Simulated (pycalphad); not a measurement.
CALPHAD calculation (pycalphad, COST 507 light-alloy database (1999)), 1 atm. These are 1990s assessments: newer ones move some temperatures and phases. Amounts are mole fractions of atoms. Diffusion is slow at the low end, where real alloys seldom reach equilibrium.

Task: Give the equilibrium state of Zn-0.1862Al (wt.%) at 375 K.

Result: HCP_ZN, fraction 0.997, with 0.05 Al wt.%; FCC_A1, fraction 0.003, with 95.6 Al wt.%.

FCC_A1 is fcc; HCP_ZN is hcp (Zn).
